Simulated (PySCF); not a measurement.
Gas-phase reaction: 2 SbF5 + 5 CF ⇌ Sb2 + 5 CF3

Energies from PySCF, thermal terms from the rigid-rotor harmonic-oscillator model, ideal gas at 1 bar. † marks an energy on the PBE0/def2-TZVP geometry and frequencies; other levels use their own. Open shells (unrestricted): CF (multiplicity 2), CF3 (multiplicity 2); the rest are closed-shell singlets. Spin-orbit splitting is ignored; it lowers the true energy and changes the entropy of CF. Sb: scalar-relativistic def2 core potential, no spin-orbit coupling.

r2SCAN/def2-TZVP† gives ΔH°(298 K) = -951 kJ.

What do PBE0/def2-QZVP†, PBE0/def2-TZVP, ωB97X-V/def2-TZVP† give?

PBE0/def2-QZVP†: -965 kJ; PBE0/def2-TZVP: -1021 kJ; ωB97X-V/def2-TZVP†: -806 kJ. For scale, ΔH°(298 K) is -951 kJ at this level, -812 kJ at ωB97M-V/def2-TZVP†, and runs from -1403 to -735 kJ over the 16 levels computed.
